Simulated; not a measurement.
# Li on Ru(0001): change of the work function, part 5 of 5

How does Li on the hcp site change the work function of Ru(0001) as the layer fills?

Plane-wave DFT, PBE, built-in PAW.

So far, work function, upper face (eV): step 2 (the clean slab) 5.03; step 5 (adsorbate added, k-mesh 13×13×1, coverage 1 ML) 3.70; step 7 (the slab at 0.25 ML, atoms frozen) 2.35; step 8 (the substrate of the 0.25 ML cell alone) 5.05; step 9 (the adsorbate layer of the 0.25 ML cell alone) 3.01.

## Step 12: Varying the input

System of this step: Ru(0001). The cell holds 4 atoms: 4 Ru. Cell: a = 2.700 Å, b = 2.700 Å, c = 24.415 Å, α = 90.0°, β = 90.0°, γ = 60.0°. Vacuum lies along c.

Another changed input: it repeats the earlier run at 0 ML with scf.convergence.dr2_threshold from 1e-08 to 0.0001.

input.yaml reads:

```yaml
crystal:
  lattice:
    - [2.7, 0.0, 0.0]
    - [1.35, 2.3382685902, 0.0]
    - [0.0, 0.0, 24.4152]
  atoms:
    - { symbol: Ru, position: [0.6666666667, 0.6666666667, 0.3686228251] }
    - { symbol: Ru, position: [0.0, 0.0, 0.4562076084] }
    - { symbol: Ru, position: [0.6666666667, 0.6666666667, 0.5437923916] }
    - { symbol: Ru, position: [0.0, 0.0, 0.6313771749] }
kpoints:
  mp_grid: { grid: [13, 13, 1] }
hamiltonian:
  xc: pbe
scf:
  occupations: { method: fermi_dirac, width: 0.1 }
  convergence: { dr2_threshold: 0.0001 }
efield:
  axis: 3
  dipole_correction: true
  ramp_position: 0.97
  ramp_width: 0.06
relax:
  f_tol: 0.02
  max_steps: 60
  constraints: [{ sites: [0, 1] }]
output:
  write_potential: true
  write_density: true
  volumetric_format: npy
```

Started as:

```bash
dft run input.yaml --threads 4 --pin off --max-ram 12288MiB --backend cpu --events-out ev --progress --plain --runs-dir out
```

Numbers of over 12 decimals in the logs are rounded to 6 here.

The program printed:

```text
Warning: scf.convergence.dr2_threshold = 1e-4 eV is looser than this run's default, which is 1e-7 eV or tighter. The error in the forces grows as the threshold's square root, so leave the key out unless less accurate forces are enough
[...]
Crystal: 4 atoms, lattice volume = 154.141 Å³
Basis set: ecut = 420 eV, 3063 PW (Γ), exchange–correlation on 40×40×360 points (8 copies of the dense FFT grid, shifted against one another)
Bands: 39, of which v1, the nominal top of the filled ones, is band 32 counted from 1 (31 counted from 0)
Symmetry: 6 space group operations
k-points: 21 of 169 (time reversal used)
[...]
SCF iter   1: F=—  HF=-23512.720402 eV  |F-HF|=—  |Δ(HF+E_count)|=         —  Δρ=7.21e-3  dr2=2.92e-1  ethr=1.77e-3  p=0.000 e·Å  D=2.55e-14 V/Å  ΔV_dip=-0.00 eV  dr2_dipole=1.56e-7  V_vac-E_F(+/−)=4.74/4.74 eV  ⟨swp⟩=7.6  Hψ=3643  notcnv=0
[...]
SCF iter   6: F=-23512.716565 eV  HF=-23512.716565 eV  |F-HF|=1.85e-7  |Δ(HF+E_count)|=   2.70e-6  Δρ=2.83e-5  dr2=1.75e-6  ethr=3.05e-8  p=-0.000 e·Å  D=-7.47e-7 V/Å  ΔV_dip=0.00 eV  dr2_dipole=7.97e-10  V_vac-E_F(+/−)=5.08/5.08 eV  ⟨swp⟩=11.6  Hψ=8055  notcnv=0
SCF 1 converged in 6 iterations: F = -23512.716565 eV  dr2 = 1.75e-6
[...]
relax step   1: F+E_penalty+E_count = -23512.71656450 eV  Δ(F+E_penalty+E_count) = +0.000e0 eV  max|allowed force component| = 5.687e-1 eV/Å  Δτ_max = 0.0000 Å  (6 SCF iters, accepted)
[...]
SCF iter   5: F=-23512.729015 eV  HF=-23512.729021 eV  |F-HF|=5.78e-6  |Δ(HF+E_count)|=   3.88e-5  Δρ=6.51e-5  dr2=1.44e-5  ethr=1.56e-7  p=0.001 e·Å  D=1.73e-3 V/Å  ΔV_dip=-0.04 eV  dr2_dipole=4.25e-7  V_vac-E_F(+/−)=5.02/5.06 eV  ⟨swp⟩=12.1  Hψ=9062  notcnv=0
SCF 2 converged in 5 iterations: F = -23512.729015 eV  dr2 = 1.44e-5
relax step   2: F+E_penalty+E_count = -23512.72901500 eV  Δ(F+E_penalty+E_count) = -1.245e-2 eV  max|allowed force component| = 2.628e-1 eV/Å  Δτ_max = 0.0690 Å  (5 SCF iters, accepted)
SCF iter   1: F=—  HF=-23512.733583 eV  |F-HF|=—  |Δ(HF+E_count)|=         —  Δρ=2.35e-3  dr2=4.65e-2  ethr=6.10e-4  p=0.001 e·Å  D=1.73e-3 V/Å  ΔV_dip=-0.04 eV  dr2_dipole=1.25e-2  V_vac-E_F(+/−)=5.02/5.06 eV  ⟨swp⟩=2.5  Hψ=1351  notcnv=0
[...]
SCF iter   5: F=-23512.732322 eV  HF=-23512.732327 eV  |F-HF|=5.21e-6  |Δ(HF+E_count)|=   2.19e-5  Δρ=4.23e-5  dr2=6.67e-6  ethr=1.56e-7  p=0.001 e·Å  D=1.24e-3 V/Å  ΔV_dip=-0.03 eV  dr2_dipole=5.52e-7  V_vac-E_F(+/−)=5.03/5.06 eV  ⟨swp⟩=12.2  Hψ=8671  notcnv=0
SCF 3 converged in 5 iterations: F = -23512.732322 eV  dr2 = 6.67e-6
relax step   3: F+E_penalty+E_count = -23512.73232162 eV  Δ(F+E_penalty+E_count) = -3.307e-3 eV  max|allowed force component| = 1.763e-2 eV/Å  Δτ_max = 0.0312 Å  (5 SCF iters, accepted)
[...]
SCF converged after 5 iterations
Free energy (F): -23512.732322 eV
[...]
Internal energy: -23512.571371 eV  (E = F + TS)
E sigma→0 (E₀):  -23512.651846 eV
Entropy (-TS):   -0.160951 eV (-40.238 meV/atom)
Fermi energy:    5.082821 eV
Dipole field:    D = 0.002381 V/Å  (p = 0.002028 e·Å, saw-weighted, corrected)
Work function:   Φ+ = 5.0164 eV   Φ− = 5.0745 eV
[...]
--- Forces (eV/Å), atoms counted from 1 ---
  atom   1  Ru     0.00000000     0.00000000     0.52159764
  atom   2  Ru    -0.00000000     0.00000000    -0.50451866
  atom   3  Ru    -0.00000000    -0.00000000    -0.01762996
  atom   4  Ru    -0.00000000    -0.00000000     0.00167010
  max |Σ_I F_I| component: 1.12e-3 eV/Å
--- Band table (eV; the first three rows and the last of 21) ---
  k-point 0: bands = [... 28 lower, 3.1050, 3.1050, 3.3070, 4.2671, 4.2671, 5.1724, 5.2425, 5.2425, ... 3 higher]
  k-point 1: bands = [... 28 lower, 3.1075, 3.2477, 3.3706, 4.1228, 4.2146, 4.7442, 5.0216, 5.1917, ... 3 higher]
  k-point 2: bands = [... 28 lower, 3.2440, 3.4234, 3.6630, 3.6913, 4.1403, 4.2654, 4.7996, 5.1010, ... 3 higher]
  k-point 20: bands = [... 28 lower, 3.1764, 3.8360, 4.4680, 5.6416, 5.6738, 5.8512, 6.2428, 6.4258, ... 3 higher]
--- Relaxed structure (3 steps of the walk, 3 accepted, 0 SCFs on fresh bases) ---
  F+E_penalty+E_count = -23512.73232162 eV   max|allowed force component| = 1.763e-2 eV/Å
  atoms:
    - { symbol: Ru, position: [0.666667, 0.666667, 0.3686228251] }
    - { symbol: Ru, position: [0.0, 0.0, 0.456208] }
    - { symbol: Ru, position: [0.666667, 0.666667, 0.544654] }
    - { symbol: Ru, position: [-1.5535158709944752e-18, 0, 0.629830] }
```

The job ended after 8.4 s (4 threads of Arm Neoverse V2, shared host; peak memory 0.45 GiB).

| quantity | this run | earlier run | difference |
| --- | --- | --- | --- |
| work function, upper face (eV) | 5.016 | 5.030 | -0.013 |
| work function, lower face (eV) | 5.075 | 5.061 | 0.014 |
| dipole along the normal (e·Å) | 0.002028 | 0.001092 | 9.4e-4 |

What moves beyond 0.01 in its unit (for the dipole 0.5 % and 5e-5 e·Å): dipole along the normal (+0.000936 e·Å), work function, lower face (+0.0136 eV) and work function, upper face (-0.0133 eV).

The change shows in the results, which are not taken further.

## Step 13: Outcome

```
work function of the clean face                                                           : 5.03 eV
work function at 0.25 ML                                                                  : 2.35 eV
work function at 0.5 ML                                                                   : 2.32 eV
work function at 1 ML                                                                     : 3.70 eV
dipole per adsorbate at 0.25 ML, positive end outwards                                    : 1.80 D
step of the potential from the moved charge at 0.25 ML, upper less lower side, atoms held : -2.69 eV
```

**Reading.** Li lowers the work function of Ru(0001) at the lowest coverage, by 2.68 eV: the adsorbate layer has its positive end outwards. The dipole per adsorbate falls from 1.80 to 0.23 D as the layer fills. Neighbouring dipoles depolarise each other, and heights and bonding change with coverage too. The work function passes a minimum near 0.5 ML among the coverages run and rises again. The slab has 4 layers, at the tabulated experimental lattice constant, one starting site was run, and quantum-size effects of a slab this thin can reach one or two tenths of an eV.

[Logs are printed without paths, hosts, clocks, repeated set-up lines and the standing remarks that a program may print on its own settings, such as how far it seeks lower states.]

[Hosts, paths, dates, database ids (printed as entryN), source tags and the programs' standing remarks are cut or masked in the printed files.]

[Maps of the electrostatic potential energy from the program leave out the sawtooth potential of an applied field or a dipole correction, so their vacuum need not be flat; planar profiles and work functions include it.]
